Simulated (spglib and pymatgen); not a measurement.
**BaCeO3 structure problem**

```cif
data_BaCeO3
_chemical_formula_sum 'Ba1 Ce1 O3'
_space_group_name_H-M_alt 'Pm-3m'
_space_group_IT_number 221
_space_group_name_Hall '-P 4 2 3'
_cell_length_a 4.47419
_cell_length_b 4.47419
_cell_length_c 4.47419
_cell_angle_alpha 90.000
_cell_angle_beta 90.000
_cell_angle_gamma 90.000
loop_
_atom_site_label
_atom_site_type_symbol
_atom_site_symmetry_multiplicity
_atom_site_Wyckoff_symbol
_atom_site_fract_x
_atom_site_fract_y
_atom_site_fract_z
_atom_site_occupancy
Ba1 Ba 1 b 0.50000 0.50000 0.50000 1
Ce1 Ce 1 a 0.00000 0.00000 0.00000 1
O1 O 3 d 0.00000 0.00000 0.50000 1
```

**Question.** Compute the powder pattern for Cu Kα radiation (λ = 1.54184 Å).

**Answer.** Simulated powder pattern, Cu Kα, λ = 1.54184 Å (kinematic, ideal powder, no thermal factors, no anomalous dispersion; the 30 strongest lines at most, above 1 %, up to 2θ = 90°):

```
2θ (°)  I/Imax (%)    hkl
------  ----------  -----
19.84          1.0  (100)
28.21          100  (110)
34.73          1.3  (111)
40.32           30  (200)
49.93           42  (211)
58.33           19  (220)
66.03           18  (310)
73.29          6.4  (222)
80.29           22  (321)
87.14          3.1  (400)
```

Structure: Materials Project mp-5663, relaxed with DFT. (spglib and pymatgen; tolerance 0.01 Å.)
